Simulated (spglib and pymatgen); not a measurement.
```yaml
crystal:
  lattice:
    - [0.00000, 4.17705, 4.17705]
    - [4.17705, 0.00000, 4.17705]
    - [4.17705, 4.17705, 0.00000]
  atoms:
    - { symbol: Ba, position: [0.25000, 0.25000, 0.25000] }
    - { symbol: Sr, position: [0.75000, 0.75000, 0.75000] }
    - { symbol: Nb, position: [0.50000, 0.50000, 0.50000] }
    - { symbol: In, position: [0.00000, 0.00000, 0.00000] }
    - { symbol: O, position: [0.74081, 0.25919, 0.25919] }
    - { symbol: O, position: [0.74081, 0.74081, 0.25919] }
    - { symbol: O, position: [0.25919, 0.74081, 0.74081] }
    - { symbol: O, position: [0.25919, 0.25919, 0.74081] }
    - { symbol: O, position: [0.25919, 0.74081, 0.25919] }
    - { symbol: O, position: [0.74081, 0.25919, 0.74081] }
```

Compute the reciprocal basis b1, b2, b3 (a_i·b_j = 2π δ_ij).

rows in 1/Å:
```
-0.7521   0.7521   0.7521
 0.7521  -0.7521   0.7521
 0.7521   0.7521  -0.7521
```

Zone volume 1.702 Å⁻³.

How many irreducible k-points remain of a Γ-centred 7×7×7 mesh, with time reversal?

20 of 343.

Which high-symmetry points and path would a band plot use?

Several could match; the one computed here: the path of Hinuma et al. (seekpath, lattice type cF2): Γ–X, X–U, K–Γ, Γ–L, L–W, W–X.

| point | k1 | k2 | k3 |
|---|---|---|---|
| Γ | 0.0000 | 0.0000 | 0.0000 |
| X | 0.5000 | 0.0000 | 0.5000 |
| U | 0.6250 | 0.2500 | 0.6250 |
| K | 0.3750 | 0.3750 | 0.7500 |
| L | 0.5000 | 0.5000 | 0.5000 |
| W | 0.5000 | 0.2500 | 0.7500 |

Structure: Materials Project mp-1516590, relaxed with DFT. By spglib and pymatgen, symprec 0.01 Å.
